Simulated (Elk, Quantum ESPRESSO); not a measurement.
A Quantum ESPRESSO input for a self-consistent single point of ZnS (P1, 2 atoms in the cell) (DFT, PBE, plane waves, GBRV 1.5 ultrasoft (PBE) pseudopotentials):

```fortran
&CONTROL
  calculation = 'scf',
  prefix = 'scf',
  outdir = './tmp/',
  pseudo_dir = './',
  tprnfor = .true.,
  tstress = .true.,
/
&SYSTEM
  ibrav = 0,
  nat = 2,
  ntyp = 2,
  ecutwfc = 50,
  ecutrho = 250,
  occupations = 'smearing',
  smearing = 'fermi-dirac',
  degauss = 0.0036749,
/
&ELECTRONS
  conv_thr = 1.0d-10,
  mixing_beta = 0.3,
/
ATOMIC_SPECIES
Zn    65.3800  zn_pbe_v1.uspp.F.UPF
S     32.0600  s_pbe_v1.4.uspp.F.UPF
CELL_PARAMETERS {angstrom}
   0.000000000     2.693685000     2.693685000
   2.693685000     0.000000000     2.693685000
   2.693685000     2.693685000     0.000000000
ATOMIC_POSITIONS {crystal}
Zn    0.004230000   -0.005464000    0.001265000
S     0.245770000    0.255464000    0.248735000
K_POINTS {automatic}
7 7 7  0 0 0
```

Give the Elk input for the same structure, mesh, smearing and functional.

One input that does it (others would too):

```
tasks
  0

xctype
  20

rmtscf
  0.88

swidth
  0.00183747

maxscl
  100

scale
  7.198809362

avec
    0.0000000000    0.7071067812    0.7071067812
    0.7071067812    0.0000000000    0.7071067812
    0.7071067812    0.7071067812    0.0000000000

atoms
  2
  'Zn.in'
  1
  0.0042300000  -0.0054640000  0.0012650000    0.0 0.0 0.0
  'S.in'
  1
  0.2457700000  0.2554640000  0.2487350000    0.0 0.0 0.0

ngridk
  7 7 7
```

Basis settings and potentials, where a program has them, do not carry over. This input uses DFT, PBE, all-electron FP-LAPW, Elk's shipped species files, default APW+lo basis.

The starting cell comes from a database of computed structures (which also holds hypothetical and non-ambient phases and stackings), without a prior relaxation at this level. Its atoms were displaced at random from the sites of space group no. 216.
